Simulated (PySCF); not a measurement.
Gas-phase reaction: (CH₃)₂SiH₂ + C₄H₈ (trans-2-butene) + HCl + SiHCl ⇌ 2 (CH₃)₃SiCl

Computed with PySCF (xtb for GFN2) and rigid-rotor harmonic-oscillator thermochemistry at 1 bar. † marks an energy on the PBE0/def2-TZVP geometry and frequencies; other levels use their own. 6-31G* has spherical d functions here. All species are closed-shell singlets. B3LYP is the form with VWN-RPA correlation. SiHCl: computed as isolated molecules; such fragments, hydroxides, amides, oligomers or adducts are transient or little studied in the gas. The harmonic model lacks anharmonicity and excited electronic states, which grow with temperature; levels with a mode under 35 cm⁻¹ are left out. Internal rotation in (CH₃)₂SiH₂, C₄H₈ (trans-2-butene), (CH₃)₃SiCl is treated as a harmonic vibration of one conformer, which makes the entropy rough.

ΔH° and ΔS° at 298 K: B3LYP/6-31G* -508 kJ, -303 J/K; BLYP/def2-TZVP† -468 kJ, -303 J/K; GFN2-xTB -289 kJ, -280 J/K; HF/6-31G* -513 kJ, -308 J/K; HF/def2-TZVP† -508 kJ, -303 J/K.

With the heat capacities included, give log10 K (1 bar) at 600, 800, 1200, 1800, 2000 K from B3LYP/6-31G*, BLYP/def2-TZVP†, GFN2-xTB, HF/6-31G*, HF/def2-TZVP†.


```csv
T (K),B3LYP/6-31G*,BLYP/def2-TZVP†,GFN2-xTB,HF/6-31G*,HF/def2-TZVP†
600,28.6,25.2,10.7,28.8,28.6
800,17.7,15.2,4.5,17.8,17.8
1200,7.0,5.3,-1.5,6.9,7.1
1800,0.0,-1.1,-5.4,-0.1,0.1
2000,-1.4,-2.3,-6.1,-1.5,-1.3
```
